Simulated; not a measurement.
Someone proposes this structure and relaxes it. Zn(acac)2 (intended: bonds 8 C–C, 14 C–H, 4 C–O, 4 O–Zn), reference geometry (rough xTB geometry); pre-relaxed with GFN2-xTB. The geometry shown is the pre-relaxed one.

```xyz
29

Zn     0.0022     0.0028    -0.0012
C      1.7771     0.7792     3.6761
C      0.7834     0.7981     2.5376
C     -0.3779     1.5520     2.7020
C     -1.3804     1.6607     1.7390
C     -2.5806     2.5188     2.0664
O     -1.3724     1.0991     0.6045
O      1.0805     0.1224     1.5091
H      2.1214     1.7895     3.8850
H      1.3051     0.3886     4.5745
H      2.6248     0.1545     3.4101
H     -0.5089     2.0837     3.6313
H     -3.2797     2.5006     1.2354
H     -3.0707     2.1464     2.9630
H     -2.2643     3.5426     2.2525
C     -0.7401    -3.6232    -1.8930
C     -0.2675    -2.2079    -1.6535
C      0.3774    -1.5526    -2.7017
C      0.8659    -0.2490    -2.6241
C      1.5418     0.3233    -3.8486
O      0.7921     0.5033    -1.6086
O     -0.4933    -1.7165    -0.5088
H      0.1052    -4.2586    -2.1471
H     -1.2233    -4.0030    -0.9975
H     -1.4429    -3.6448    -2.7226
H      0.5062    -2.0870    -3.6298
H      1.8666     1.3395    -3.6448
H      2.4017    -0.2862    -4.1168
H      0.8506     0.3239    -4.6882
```
Charge 0, spin multiplicity 1.

**Question.** What does the optimisation end at, by PBE/def2-SVP, restricted as run?

**Answer.** After 7 energy evaluations the energy has fallen by 52.5 kJ/mol and the intended bonds are there. The end point (D2d): saddle of order 4, 95i, 94i, 89i, 89i cm⁻¹. The lowest imaginary mode moves mainly H28, H23, H29, H25, H27. The symmetry of the start probably held the run here.
Displaced along the imaginary mode, the structure relaxes by a further 8.44 kJ/mol and now the bonds are those of the previous point (now against before: another conformation, H–C–C–O torsions 58° against 0/1/120°). The end point (D2d): minimum.

Final geometry:
```xyz
29

Zn     0.0009    -0.0008     0.0006
C      1.8140     0.7279     3.7724
C      0.8182     0.7843     2.6336
C     -0.3502     1.5747     2.7767
C     -1.3790     1.7379     1.8145
C     -2.5603     2.6263     2.1421
O     -1.4179     1.1932     0.6534
O      1.1338     0.0858     1.6045
H      1.5133     1.3363     4.6447
H      1.9468    -0.3272     4.0881
H      2.8036     1.0724     3.4080
H     -0.4703     2.1138     3.7263
H     -3.4942     2.0319     2.0686
H     -2.4960     3.0841     3.1460
H     -2.6373     3.4262     1.3772
C     -0.8399    -3.6604    -1.9858
C     -0.3282    -2.2577    -1.7357
C      0.3527    -1.5756    -2.7757
C      0.8937    -0.2665    -2.7104
C      1.5910     0.3043    -3.9268
O      0.8536     0.5152    -1.6937
O     -0.5659    -1.7968    -0.5619
H     -0.3890    -4.3502    -1.2429
H     -1.9352    -3.6850    -1.8112
H     -0.6230    -4.0280    -3.0053
H      0.4732    -2.1145    -3.7254
H      1.0853     1.2445    -4.2286
H      2.6302     0.5815    -3.6542
H      1.6108    -0.3923    -4.7846
```

Bonds are judged by distance (1.2 times the sum of covalent radii, 1.32 for bridging hydrogen, 1.5 where pieces are held stiffly; atoms across a flat four-ring of two O, N, S or halogen bridges, and doubly bridged s-block atoms, are not joined).
